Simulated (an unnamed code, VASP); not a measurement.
## SrNiPt (SrNiPt in the AlB2 type): VASP beside the unnamed code

Wanted: the spread between two codes on one cell, functional and k mesh. The cell is generated by rule, not measured, and may not be a known phase. The cell is taken from a series of runs on this material, whose earlier steps may have relaxed, scaled, displaced or heated it; both programs get it as it stands.

Program: the unnamed code. Level of theory: plane waves, with VASP 6.6.1 beside it; PBE. Results are calculated unless marked as measured.

## Step 1: The starting structure

It takes space group P-6m2 (No. 187, hexagonal). Conventional cell: a = 4.194 Å, b = 4.194 Å, c = 4.386 Å, α = 90.00°, β = 90.00°, γ = 120.00°. Nearest to Sr lie 6 Ni at 3.27 Å and 6 Pt at 3.27 Å. Nearest to Pt lie 3 Ni at 2.42 Å and 6 Sr at 3.27 Å. Nearest to Ni lie 3 Pt at 2.42 Å and 6 Sr at 3.27 Å. Farther neighbours are not listed.

## Step 2: unnamed code: relaxation of cell and atoms, PBE, pair 1

The unnamed code runs on its PAW soft_1 files.

The relaxed volume is the usual yardstick between codes: in a stiff, nearly cubic crystal its relative difference is about their pressure difference at one cell divided by the bulk modulus.

input.yaml

```yaml
crystal:
  lattice:
    - [4.1941328229, 0.0, 0.0]
    - [-2.0970664114, 3.6322255715, 0.0]
    - [0.0, 0.0, 4.3859328598]
  atoms:
    - { symbol: Sr, position: [0.0, 0.0, 0.0] }
    - { symbol: Pt, position: [0.3333333333, 0.6666666667, 0.5] }
    - { symbol: Ni, position: [0.6666666667, 0.3333333333, 0.5] }
kpoints:
  mp_grid: { grid: [9, 9, 8] }
hamiltonian:
  xc: pbe
  pseudopotentials: { kind: paw, paw: { folder: soft_1 } }
scf:
  occupations: { method: gaussian, width: 0.1 }
output:
  forces: true
  stress: true
  eigenvalues: true
relax:
  adjacent_minimum: "off"
  f_tol: 0.005
  max_steps: 80
  cell: { stress_tol: 0.05 }
```

Launch:

```bash
dft run input.yaml --threads 4 --pin off --max-ram 12288MiB --backend cpu --events-out ev --progress --plain --runs-dir out
```

Numbers of over 12 decimals in the logs are rounded to 6 here.

The program printed:

```text
Engine: dft, x86_64-unknown-linux-gnu
Pseudopotentials: kind: paw
Pseudopotential: Sr, paw, valence charge 10, recommended cutoff 420 eV (normal), soft_1/Sr.paw
Pseudopotential: Pt, paw, valence charge 18, recommended cutoff 420 eV (normal), soft_1/Pt.paw
Pseudopotential: Ni, paw, valence charge 18, recommended cutoff 420 eV (normal), soft_1/Ni.paw
Functional definition: PBE
  parameter kappa = 0.804
  parameter beta = 0.066725
  exchange = pbe_x(kappa = kappa, mu = beta*pi^2/3)
  correlation = pbe_c(beta = beta)
Crystal: 3 atoms, lattice volume = 66.815 Å³
Basis set: ecut = 420 eV, 1281 PW (Γ), exchange–correlation on 60×60×60 points (8 copies of the dense FFT grid, shifted against one another)
Bands: 28, of which v1, the nominal top of the filled ones, is band 23 counted from 1 (22 counted from 0)
Symmetry: 12 space group operations
Space group: P-6m2 (ITA 187), of the structure as read, at distance tolerance 4.1e-5 Å
k-points: 60 of 648 (time reversal used)
Non-local potential: Sr, projectors of the file, l = 0: 3, l = 1: 2, l = 2: 2
Non-local potential: Pt, projectors of the file, l = 0: 3, l = 1: 2, l = 2: 2, l = 3: 1
Non-local potential: Ni, projectors of the file, l = 0: 3, l = 1: 2, l = 2: 3, l = 3: 1
PAW form: soft (Blöchl's): semilocal exchange-correlation on the pseudo side does not see the compensation charge
PAW one-centre angular grid: Sr, 110 points (default); XC on 64 Gauss nodes
PAW one-centre angular grid: Pt, 590 points (default); XC on 64 Gauss nodes
PAW one-centre angular grid: Ni, 590 points (default); XC on 64 Gauss nodes
Initial density: superposition of atomic densities (chi_scale 0.1, normalization cell, long waves kept (reshape's long-wave potential 0.00 eV rms))
Initial wavefunctions: pseudopotential atomic-orbital guess
Functional: x = pbe(κ = 0.804, μ = 0.219515), c = pbe(β = 0.066725)
SCF iter   1: F=—  HF=-21918.081432 eV  |F-HF|=—  |Δ(HF+E_count)|=         —  Δρ=2.55e-1  dr2=6.63e1  ethr=3.10e-3  ⟨swp⟩=7.2  Hψ=8650  notcnv=0
preconditioner: auto → Kerker (q_TF=auto, 2.564 Å⁻¹)  [metal: Δε(μ)=0.014 eV  Ē_g=8.692 eV  σ=0.100 eV  W_gap=0.08  n_scr=20 (ndim 8)  ℏωp=24.0 eV  f_vac=0.000  D(μ)=2.26/eV (n_scr^D=20)]
SCF iter   2: F=—  HF=-21912.215669 eV  |F-HF|=—  |Δ(HF+E_count)|=    5.87e0  Δρ=1.03e-1  dr2=1.26e1  ethr=3.10e-3  ⟨swp⟩=3.0  Hψ=4072  notcnv=0  defer=24
SCF iter   3: F=—  HF=-21910.301295 eV  |F-HF|=—  |Δ(HF+E_count)|=    1.91e0  Δρ=3.04e-2  dr2=1.32e0  ethr=3.10e-3  ⟨swp⟩=2.9  Hψ=3325  notcnv=0  defer=41
SCF iter   4: F=—  HF=-21910.142158 eV  |F-HF|=—  |Δ(HF+E_count)|=   1.59e-1  Δρ=1.44e-2  dr2=2.17e-1  ethr=2.86e-3  ⟨swp⟩=2.2  Hψ=2487  notcnv=0  defer=41
SCF iter   5: F=—  HF=-21910.094462 eV  |F-HF|=—  |Δ(HF+E_count)|=   4.77e-2  Δρ=6.60e-3  dr2=1.74e-2  ethr=4.72e-4  ⟨swp⟩=2.4  Hψ=2482  notcnv=0  defer=48
SCF iter   6: F=—  HF=-21910.097773 eV  |F-HF|=—  |Δ(HF+E_count)|=   3.31e-3  Δρ=1.59e-3  dr2=3.55e-3  ethr=3.78e-5  ⟨swp⟩=2.1  Hψ=2176  notcnv=0  defer=48
SCF iter   7: F=—  HF=-21910.097206 eV  |F-HF|=—  |Δ(HF+E_count)|=   5.67e-4  Δρ=8.02e-4  dr2=9.17e-4  ethr=7.73e-6  ⟨swp⟩=1.6  Hψ=2023  notcnv=0  defer=48
SCF iter   8: F=—  HF=-21910.097001 eV  |F-HF|=—  |Δ(HF+E_count)|=   2.05e-4  Δρ=3.74e-4  dr2=1.07e-4  ethr=1.99e-6  ⟨swp⟩=2.3  Hψ=2312  notcnv=0  defer=48
SCF iter   9: F=—  HF=-21910.096981 eV  |F-HF|=—  |Δ(HF+E_count)|=   2.01e-5  Δρ=4.68e-5  dr2=1.62e-6  ethr=2.34e-7  ⟨swp⟩=2.3  Hψ=2434  notcnv=0  defer=48
SCF iter  10: F=—  HF=-21910.096960 eV  |F-HF|=—  |Δ(HF+E_count)|=   2.15e-5  Δρ=1.78e-5  dr2=3.41e-7  ethr=3.52e-9  ⟨swp⟩=2.3  Hψ=2732  notcnv=0  defer=48
SCF iter  11: F=—  HF=-21910.096960 eV  |F-HF|=—  |Δ(HF+E_count)|=   7.77e-8  Δρ=1.61e-5  dr2=1.55e-7  ethr=2.17e-10  ⟨swp⟩=11.5  Hψ=8837  notcnv=0
SCF iter  12: F=-21910.096960 eV  HF=-21910.096960 eV  |F-HF|=1.19e-8  |Δ(HF+E_count)|=   7.27e-9  Δρ=5.36e-6  dr2=2.09e-8  ethr=2.17e-10  ⟨swp⟩=4.4  Hψ=5738  notcnv=0
SCF 1 converged in 12 iterations: F = -21910.096960 eV  dr2 = 2.09e-8
  greatest PAW one-centre occupation: 1.001 electrons in one spin orbital (limit 2), on the Ni atom at site 2 (counted from 0), in its partial waves of l = 1
relax step   1: F+E_penalty+E_count = -21910.09695977 eV  Δ(F+E_penalty+E_count) = +0.000e0 eV  max|allowed force component| = 4.009e-17 eV/Å  Δτ_max = 0.0000 Å  P = -0.363 GPa  Ω = 66.815 Å³  (12 SCF iters, dr2 threshold 1.00e-7 eV, accepted)
[...]
relax step   2: F+E_penalty+E_count = -21910.09739801 eV  Δ(F+E_penalty+E_count) = -4.382e-4 eV  max|allowed force component| = 5.860e-17 eV/Å  Δτ_max = 0.0000 Å  P = +0.024 GPa  Ω = 66.506 Å³  energy of the carried Pulay correction = +7.470e-5 eV  (6 SCF iters, dr2 threshold 3.00e-7 eV, accepted)
[...]
relax step   3: F+E_penalty+E_count = -21910.09740217 eV  Δ(F+E_penalty+E_count) = -4.154e-6 eV  max|allowed force component| = 8.172e-17 eV/Å  Δτ_max = 0.0000 Å  P = +0.001 GPa  Ω = 66.541 Å³  energy of the carried Pulay correction = +6.912e-5 eV  (6 SCF iters, dr2 threshold 1.03e-8 eV, accepted)
[...]
relax step   4: F+E_penalty+E_count = -21910.09734151 eV  Δ(F+E_penalty+E_count) = +6.066e-5 eV  max|allowed force component| = 7.864e-17 eV/Å  Δτ_max = 0.0000 Å  P = +0.001 GPa  Ω = 66.541 Å³  stress off target by 5.10e-3 GPa  SCF on the basis re-selected at this cell (its energy is not comparable with the rows above)  (9 SCF iters)
basis re-selected at this cell: Δ(F+E_penalty+E_count) = +6.066e-5 eV, ΔP = +0.001 GPa vs the last step (what re-selecting the basis moved, of the pressure what is left beyond the Pulay correction that the steps carried, after the strain that the cell walked since its last selection, with what the two solves' SCF thresholds leave and, on support functions, any second-order correction that the steps lacked; it is no m [...]
SCF converged after 9 iterations
Free energy (F): -21910.097342 eV
Harris-Foulkes:  -21910.097342 eV  (|F-HF|=7.28e-12)
Internal energy: -21910.089917 eV  (E = F + TS)
E sigma→0 (E₀):  -21910.093629 eV
Entropy (-TS):   -0.007425 eV (-2.475 meV/atom)
Fermi energy:    11.645197 eV
--- Per-component energies (eV) ---
  E_band       = -766.190505
  E_kinetic    = 1171.663224
  E_local      = -7307.074360  (includes V_loc(G=0)·N_el)
  E_nonlocal   = 322.006966
  E_hartree    = 3293.176947
  E_xc         = -520.142788
  E_vxc        = -571.902821  (∫ρ·V_xc dr)
  E_paw        = -13834.831456  (= ΣΔE_a)
  E_vpaw       = -967.239239  (= ΣTr[D̂ρ^β])
  E_aug_tail   = 0.001989  (compensation charges beyond the density's cutoff)
  E_ewald      = -5034.890439
  E_smearing   = -0.007425  (= −TS)
  E_closure    = -0.000000  (closes the sum)
  Σ components = -21910.097342   (vs F -21910.097342, Δ=0.00e0)
--- Forces (eV/Å), atoms counted from 1 ---
  atom   1  Sr    -0.00000000    -0.00000000     0.00000000
  atom   2  Pt    -0.00000000    -0.00000000     0.00000000
  atom   3  Ni     0.00000000     0.00000000     0.00000000
  max |Σ_I F_I| component: 1.85e-17 eV/Å
--- Stress (GPa, compression-positive) ---
       -0.000786       0.000000       0.000000
        0.000000      -0.000786       0.000000
        0.000000       0.000000       0.005101
  P = ⅓ Tr σ = 0.0012 GPa (0.012 kbar)
--- Band table (eV; the first three rows and the last of 60) ---
  k-point 0: bands = [... 19 lower, 10.1363, 11.0527, 11.0700, 11.0700, 14.8575, 14.9338, 14.9504, 14.9504, ... 1 higher]
  k-point 1: bands = [... 19 lower, 10.1226, 11.0865, 11.0942, 11.0942, 13.6943, 15.1183, 15.1183, 15.7277, ... 1 higher]
  k-point 2: bands = [... 19 lower, 10.0956, 11.1495, 11.1495, 11.1683, 12.2980, 15.5869, 15.5869, 16.3976, ... 1 higher]
  k-point 59: bands = [... 19 lower, 10.8598, 11.0247, 11.5102, 11.5816, 12.1736, 13.2862, 13.5387, 13.8059, ... 1 higher]
--- Relaxed structure (3 steps of the walk, 3 accepted, 1 SCFs on fresh bases) ---
  F+E_penalty+E_count = -21910.09734151 eV   max|allowed force component| = 7.864e-17 eV/Å   (the final SCF, on the basis selected at the relaxed cell)
  cell:  # Å, volume = 66.5413 Å³
    - [4.186354, -2.88141312684127e-11, 0.0]
    - [-2.093177, 3.625489, 0.0]
    - [0.0, 0.0, 4.384184]
  atoms:
    - { symbol: Sr, position: [0, 0, 0.0] }
    - { symbol: Pt, position: [0.333333, 0.666667, 0.500000] }
    - { symbol: Ni, position: [0.666667, 0.333333, 0.500000] }
```

The job ended after 10 s (4 threads of Intel Xeon Platinum 8488C (Sapphire Rapids), shared host; peak memory 0.53 GiB).

## Step 3: VASP: relaxation of cell and atoms, PBE, pair 1

The same cell, functional, mesh and smearing now go to VASP, with its own data sets.

Lines of VASP's logs that name or quote its potential files are left out.

INCAR

```
SYSTEM = SrNiPt
PREC = Accurate
ENCUT = 600
EDIFF = 1E-07
NELM = 120
ISMEAR = 0
SIGMA = 0.1
LREAL = .FALSE.
ALGO = Normal
GGA = PE
NBANDS = 21
LASPH = .TRUE.
LORBIT = 11
LWAVE = .FALSE.
LCHARG = .FALSE.
ISIF = 3
IBRION = 2
NSW = 80
EDIFFG = -0.005
GGA_COMPAT = .FALSE.
NELMIN = 4
KPAR = 2
```

POSCAR

```
SrNiPt
1.0
    4.1941330000      0.0000000000      0.0000000000
   -2.0970660000      3.6322260000      0.0000000000
    0.0000000000      0.0000000000      4.3859330000
Sr Pt Ni
1 1 1
Direct
    0.0000000000      0.0000000000      0.0000000000
    0.3333332539      0.6666666667      0.4999998860
    0.6666665077      0.3333333333      0.4999998860
```

KPOINTS

```
Automatic mesh
0
Gamma
9 9 8
0 0 0
```

Potentials, in the order of the species: Sr_sv, Pt and Ni (PBE family, release 64).

Launch:

```bash
mpirun -np 2 vasp_std
```

The program printed:

```text
[banner, memory and clock lines left out]
running    2 mpi-ranks, on    1 nodes
 distrk:  each k-point on    1 cores,    2 groups
 distr:  one band on    1 cores,    1 groups

 POSCAR found type information on POSCAR SrPtNi
 POSCAR found :  3 types and       3 ions
 LDA part: xc-table for (Slater+PW92), standard interpolation
 POSCAR, INCAR and KPOINTS ok, starting setup
 FFT: planning ... GRIDC
 FFT: planning ... GRID_SOFT
 FFT: planning ... GRID
 WAVECAR not read
 entering main loop
       N       E                     dE             d eps       ncg     rms          rms(c)
DAV:   1     0.219252873712E+03    0.21925E+03   -0.15610E+04  2520   0.166E+03
DAV:   2    -0.472429413661E+00   -0.21973E+03   -0.20498E+03  2646   0.348E+02
DAV:   3    -0.155230214908E+02   -0.15051E+02   -0.14378E+02  3094   0.940E+01
DAV:   4    -0.162088853935E+02   -0.68586E+00   -0.68405E+00  4226   0.160E+01
DAV:   5    -0.162171982314E+02   -0.83128E-02   -0.83091E-02  3124   0.164E+00    0.296E+01
DAV:   6    -0.219866199432E+02   -0.57694E+01   -0.72007E+01  3028   0.119E+02    0.264E+01
DAV:   7    -0.146221843449E+02    0.73644E+01   -0.21165E+01  2835   0.772E+01    0.582E+00
DAV:   8    -0.147314197455E+02   -0.10924E+00   -0.18667E+00  3315   0.119E+01    0.654E+00
DAV:   9    -0.146746193791E+02    0.56800E-01   -0.13582E+00  3274   0.167E+01    0.226E+00
DAV:  10    -0.146387539621E+02    0.35865E-01   -0.77099E-02  3541   0.473E+00    0.139E+00
DAV:  11    -0.146265369305E+02    0.12217E-01   -0.53679E-02  3777   0.374E+00    0.396E-01
DAV:  12    -0.146265344547E+02    0.24758E-05   -0.47069E-03  2989   0.457E-01    0.256E-01
DAV:  13    -0.146263422673E+02    0.19219E-03   -0.14495E-03  3457   0.350E-01    0.456E-02
DAV:  14    -0.146263605506E+02   -0.18283E-04   -0.26644E-04  3552   0.142E-01    0.753E-02
DAV:  15    -0.146263332565E+02    0.27294E-04   -0.78788E-05  3489   0.132E-01    0.221E-02
DAV:  16    -0.146263318738E+02    0.13828E-05   -0.11034E-05  3977   0.326E-02    0.693E-03
DAV:  17    -0.146263316827E+02    0.19112E-06   -0.59930E-07  3070   0.609E-03    0.197E-03
DAV:  18    -0.146263316786E+02    0.41027E-08   -0.54536E-08  1580   0.410E-03
   1 F= -.14626332E+02 E0= -.14622667E+02  d E =-.146263E+02
[...]
2 F= -.14626452E+02 E0= -.14622785E+02  d E =-.119994E-03
[...]
3 F= -.14626553E+02 E0= -.14622887E+02  d E =-.220826E-03
[...]
4 F= -.14626563E+02 E0= -.14622894E+02  d E =-.108970E-04
 trial-energy change:   -0.000011  1 .order   -0.000010   -0.000014   -0.000007
 step:   1.5287(harm=  1.9394)  dis= 0.00000  next Energy=   -14.626566 (dE=-0.134E-04)
 bond charge predicted
       N       E                     dE             d eps       ncg     rms          rms(c)
DAV:   1    -0.146266095927E+02   -0.46165E-04   -0.97693E-04  2610   0.272E-01    0.650E-02
DAV:   2    -0.146267223745E+02   -0.11278E-03   -0.13438E-03  3331   0.502E-01    0.137E-01
DAV:   3    -0.146265714877E+02    0.15089E-03   -0.82644E-04  3030   0.461E-01    0.203E-02
DAV:   4    -0.146265682551E+02    0.32326E-05   -0.23194E-05  3305   0.658E-02    0.841E-03
DAV:   5    -0.146265671541E+02    0.11010E-05   -0.30088E-06  3868   0.138E-02    0.620E-03
DAV:   6    -0.146265669874E+02    0.16665E-06   -0.75351E-07  3624   0.902E-03    0.300E-03
DAV:   7    -0.146265668366E+02    0.15081E-06   -0.95422E-08  1443   0.553E-03    0.615E-04
DAV:   8    -0.146265668210E+02    0.15652E-07   -0.80669E-08  1345   0.205E-03
   5 F= -.14626567E+02 E0= -.14622895E+02  d E =-.143160E-04
 curvature:  -0.83 expect dE=-0.688E-06 dE for cont linesearch -0.481E-06
 trial: gam=-0.15767 g(F)=  0.127E-42 g(S)=  0.830E-06 ort = 0.297E-05 (trialstep = 0.104E+01)
 search vector abs. value=  0.272E-06
 reached required accuracy - stopping structural energy minimisation
```

Parts of OUTCAR (step 3):

```text
ion  position               nearest neighbor table
   1  0.000  0.000  0.000-   3 3.27   2 3.27   2 3.27   3 3.27   2 3.27   3 3.27   3 3.27   2 3.27
                             2 3.27   3 3.27   2 3.27   3 3.27
   2  0.333  0.667  0.500-   3 2.42   3 2.42   3 2.42   1 3.27   1 3.27   1 3.27   1 3.27   1 3.27
                             1 3.27
   3  0.667  0.333  0.500-   2 2.42   2 2.42   2 2.42   1 3.27   1 3.27   1 3.27   1 3.27   1 3.27
                             1 3.27

  LATTYP: Found a hexagonal cell.
 ALAT       =     4.1941330000
 C/A-ratio  =     1.0457305479

 Subroutine GETGRP returns: Found 12 space group operations
 (whereof 12 operations were pure point group operations)

The static configuration has the point symmetry D_3h.

 Found     60 irreducible k-points:

   k-points           NKPTS =     60   k-points in BZ     NKDIM =     60   number of bands    NBANDS=     21

   dimension x,y,z NGX =    36 NGY =   36 NGZ =   36
   dimension x,y,z NGXF=    72 NGYF=   72 NGZF=   72

   ENCUT  =  600.0 eV  44.10 Ry    6.64 a.u.   8.38  8.38  8.76*2*pi/ulx,y,z

   NELECT =      30.0000    total number of electrons

 k-points in reciprocal lattice and weights: Automatic mesh
   0.00000000  0.00000000  0.00000000       0.002
   0.11111111  0.00000000  0.00000000       0.009
   0.22222222  0.00000000  0.00000000       0.009
   0.33333333  0.00000000  0.00000000       0.009
   0.44444444  0.00000000  0.00000000       0.009
   0.11111111  0.11111111  0.00000000       0.009
   0.22222222  0.11111111  0.00000000       0.019
   0.33333333  0.11111111  0.00000000       0.019
   0.44444444  0.11111111  0.00000000       0.009
[...]
0.33333333  0.22222222  0.50000000       0.019
   0.33333333  0.33333333  0.50000000       0.003

 average (electrostatic) potential at core
       1 -35.8380       2 -68.6952       3 -86.0842

 E-fermi :   4.6007

 k-point     1 :       0.0000    0.0000    0.0000
  band No.  band energies     occupation
    ...
     11       3.0870      2.00000
     12       3.0870      2.00000
     13       4.0186      2.00000
     14       4.0261      2.00000
     15       4.0261      2.00000
     16       7.8400      0.00000
     17       7.8786      0.00000
     18       7.9007      0.00000
     19       7.9007      0.00000
     20      10.9188      0.00000
    ...

 k-point     2 :       0.1111    0.0000    0.0000
  band No.  band energies     occupation
    ...
     11       3.1359      2.00000
     12       3.2214      2.00000
     13       3.9373      2.00000
     14       4.0338      2.00000
     15       4.0832      2.00000
     16       7.5446      0.00000
     17       7.6528      0.00000
     18       7.9916      0.00000
     19       8.0752      0.00000
     20      10.9396      0.00000
    ...

 k-point     3 :       0.2222    0.0000    0.0000
  band No.  band energies     occupation
    ...
     11       3.1934      2.00000
     12       3.5650      2.00000
     13       3.7459      2.00000
     14       3.9794      2.00000
     15       4.2135      2.00000
     16       6.8858      0.00000
     17       7.4500      0.00000
     18       8.1991      0.00000
     19       8.2756      0.00000
     20      10.9923      0.00000
    ...

  Total        0.0016797      0.0016797      0.0067823      0.0000000      0.0000000      0.0000000
  in kB        0.0403832      0.0403832      0.1630643      0.0000000      0.0000000      0.0000000
  external PRESSURE =       0.0812769 kB  Pullay stress =       0.0000000 kB

  energy-cutoff  :      600.00
  volume of cell :       66.64
      direct lattice vectors                 reciprocal lattice vectors
     4.187510045 -0.000000001 -0.000000000     0.238805397  0.137874317 -0.000000000
    -2.093754524  3.626490352  0.000000000     0.000000000  0.275748700 -0.000000000
    -0.000000000  0.000000000  4.388214558    -0.000000000 -0.000000000  0.227883114

 POSITION                                       TOTAL-FORCE (eV/Angst)
 -----------------------------------------------------------------------------------
     -0.00000      0.00000      0.00000         0.000000     -0.000000      0.000000
     -0.00000      2.41766      2.19411        -0.000000      0.000000      0.000000
      2.09375      1.20883      2.19411         0.000000      0.000000      0.000000
 -----------------------------------------------------------------------------------
    total drift:                                0.000127     -0.000003      0.000325

  FREE ENERGIE OF THE ION-ELECTRON SYSTEM (eV)
  ---------------------------------------------------
  free  energy   TOTEN  =       -14.6265668210 eV

  energy  without entropy=      -14.6192231712  energy(sigma->0) =      -14.62289500

 reached required accuracy - stopping structural energy minimisation

 total charge
# of ion       s       p       d       tot
------------------------------------------
    1        2.028   5.765   0.212   8.005
    2        0.828   0.356   8.128   9.312
    3        0.542   0.351   8.354   9.248
--------------------------------------------------
tot          3.398   6.473  16.695  26.566

[... 3 further parts left out ...]
```

## Step 4: Side by side

Known differences besides the potentials themselves: the data sets hold 46 valence electrons in the unnamed code (on its PAW soft_1 files) and 30 in VASP; the cutoff is 420 eV in the unnamed code and 600 eV in VASP; the unnamed code adds a Pulay correction to the stress that steers its cell, VASP none. Total energies have different zeros and are not compared.

The two programs side by side:

| quantity | unnamed code | VASP | difference |
| --- | --- | --- | --- |
| volume (Å³) | 66.54 | 66.64 | -0.15 % |
| edge a after relaxation, in the typed setting (Å) | 4.186 | 4.188 | -0.03 % |
| edge c after relaxation, in the typed setting (Å) | 4.384 | 4.388 | -0.09 % |

(Part 1 of 2 ends here.)

[Lines on the potential files, build, host, timing and source positions are cut from VASP's logs without a mark.]

[Logs are printed without paths, hosts, clocks, repeated set-up lines and the standing remarks that a program may print on its own settings, such as how far it seeks lower states.]

[Hosts, paths, dates, database ids (printed as entryN), source tags and the programs' standing remarks are cut or masked in the printed files.]

[VASP runs that did not converge can be left out without a line of their own.]
